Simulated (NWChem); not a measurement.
```csv
,SMILES,formula,geometry optimised at
A,O1C[SiH2]C=C1,C3H6OSi,PBE0/def2-SVP
B,OCCO,C2H6O2,PBE0/def2-SVP
C,[SiH]S,"SiH2S, singlet",PBE-D3(BJ)/def2-SVP
D,c1cc2sccc2s1,C6H4S2,B3LYP/6-31G* (spherical d)
```

Problem. Rank by dipole moment, lowest first, as NWChem gives it at PBE/def2-SVP. Flexible species stand in one conformer each, which need not be the lowest.

Solution. D (0.00 D), A (0.25 D), C (0.80 D), B (2.46 D)
